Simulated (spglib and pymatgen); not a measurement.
## Co$_{2}$AsHO$_{5}$: one structure

```cif
data_H4As4Co8O20
_chemical_formula_sum 'Co8 H4 As4 O20'
_space_group_name_H-M_alt 'P 1'
_space_group_IT_number 1
_cell_length_a 8.41107
_cell_length_b 8.67319
_cell_length_c 6.15402
_cell_angle_alpha 90.000
_cell_angle_beta 90.000
_cell_angle_gamma 90.000
loop_
_space_group_symop_operation_xyz
  'x, y, z'
loop_
_atom_site_label
_atom_site_type_symbol
_atom_site_fract_x
_atom_site_fract_y
_atom_site_fract_z
_atom_site_occupancy
Co1 Co 0.50000 0.50000 0.74500 1
Co2 Co 0.50000 0.50000 0.25500 1
Co3 Co 0.00000 0.00000 0.75500 1
Co4 Co 0.00000 0.00000 0.24500 1
Co5 Co 0.63620 0.12690 0.50000 1
Co6 Co 0.36380 0.87310 0.50000 1
Co7 Co 0.13620 0.37310 0.00000 1
Co8 Co 0.86380 0.62690 0.00000 1
H1 H 0.71770 0.40550 0.50000 1
H2 H 0.28230 0.59450 0.50000 1
H3 H 0.21770 0.09450 0.00000 1
H4 H 0.78230 0.90550 0.00000 1
As1 As 0.75040 0.25510 0.00000 1
As2 As 0.24960 0.74490 0.00000 1
As3 As 0.25040 0.24490 0.50000 1
As4 As 0.74960 0.75510 0.50000 1
O1 O 0.57320 0.35590 0.00000 1
O2 O 0.42680 0.64410 0.00000 1
O3 O 0.07320 0.14410 0.50000 1
O4 O 0.92680 0.85590 0.50000 1
O5 O 0.60710 0.37000 0.50000 1
O6 O 0.39290 0.63000 0.50000 1
O7 O 0.10710 0.13000 0.00000 1
O8 O 0.89290 0.87000 0.00000 1
O9 O 0.89760 0.39370 0.00000 1
O10 O 0.10240 0.60630 0.00000 1
O11 O 0.39760 0.10630 0.50000 1
O12 O 0.60240 0.89370 0.50000 1
O13 O 0.77060 0.13740 0.77490 1
O14 O 0.22940 0.86260 0.22510 1
O15 O 0.22940 0.86260 0.77490 1
O16 O 0.77060 0.13740 0.22510 1
O17 O 0.27060 0.36260 0.72510 1
O18 O 0.72940 0.63740 0.27490 1
O19 O 0.72940 0.63740 0.72510 1
O20 O 0.27060 0.36260 0.27490 1
```

Q: What is the symmetry of this crystal? Give space group, standard cell and sites.

A: Orthorhombic, point group mmm, Pearson symbol oP36; the primitive cell holds 36 atoms. Sites, in one of the equivalent choices of origin:

Space group Pnnm (No. 58); a = 8.411 Å, b = 8.673 Å, c = 6.154 Å, α = β = γ = 90.00°

```tsv
atom	site	symmetry	x	y	z
Co	4e	..2	0.0000	0.0000	0.2450
Co	4g	..m	0.1362	0.3731	0.0000
H	4g	..m	0.2177	0.0945	0.0000
As	4g	..m	0.2496	0.7449	0.0000
O	4g	..m	0.0732	0.1441	0.5000
O	4g	..m	0.1071	0.1300	0.0000
O	4g	..m	0.1024	0.6063	0.0000
O	8h	1	0.2706	0.3626	0.2749
```

Coordinates from mp-1202958 of the Materials Project (computed, not measured). Worked out with spglib and pymatgen to 0.01 Å.
